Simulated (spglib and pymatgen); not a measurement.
Space group R-3m, hexagonal axes (No. 166); a = b = 4.581 Å, c = 26.164 Å, α = β = 90.00°, γ = 120.00°

| atom | site | symmetry | x | y | z |
|---|---|---|---|---|---|
| Ba | 3a | -3m | 0.0000 | 0.0000 | 0.0000 |
| Li | 6c | 3m | 0.0000 | 0.0000 | 0.4296 |
| Mg | 6c | 3m | 0.0000 | 0.0000 | 0.1357 |
| Si | 6c | 3m | 0.0000 | 0.0000 | 0.2421 |

Task: Compute the powder pattern for Mo Kα radiation (λ = 0.71073 Å).

Result: Simulated powder pattern, Mo Kα, λ = 0.71073 Å (kinematic, ideal powder, no thermal factors, no anomalous dispersion; the 30 strongest lines at most, above 1 %, up to 2θ = 45°):

```csv
2θ (°),d (Å),I/Imax (%),hkl
4.67,8.721,41,(0003)
9.35,4.361,12,(0006)
10.40,3.922,100,(1 0 -1 1)
10.74,3.796,18,(0 1 -1 2)
12.03,3.392,52,(1 0 -1 4)
12.91,3.161,39,(0 1 -1 5)
14.04,2.907,19,(0009)
15.01,2.720,47,(1 0 -1 7)
16.19,2.523,63,(0 1 -1 8)
17.85,2.290,63,(1 1 -2 0)
18.46,2.215,11,(1 1 -2 3)
20.19,2.028,11,(1 1 -2 6)
20.70,1.978,17,(0 2 -2 1)
21.58,1.898,11,(0 2 -2 4)
22.09,1.855,9.4,(2 0 -2 5)
22.78,1.799,30,(1 1 -2 9)
22.84,1.795,13,(1 0 -1 13)
23.40,1.752,14,(0 2 -2 7)
24.19,1.696,20,(2 0 -2 8)
26.01,1.579,15,(1 1 -2 12)
27.19,1.512,13,(1 0 -1 16)
27.47,1.497,15,(2 1 -3 1)
28.15,1.461,10,(2 1 -3 4)
28.55,1.441,8.9,(1 2 -3 5)
29.59,1.392,14,(2 1 -3 7)
30.23,1.363,21,(1 2 -3 8)
31.18,1.322,12,(3 0 -3 0)
34.34,1.204,8.7,(3 0 -3 9)+(0 3 -3 9)
37.51,1.105,8.9,(2 1 -3 16)
37.89,1.094,10,(1 1 -2 21)
```

Structure: Materials Project mp-570771, relaxed with DFT. (spglib and pymatgen; tolerance 0.01 Å.)
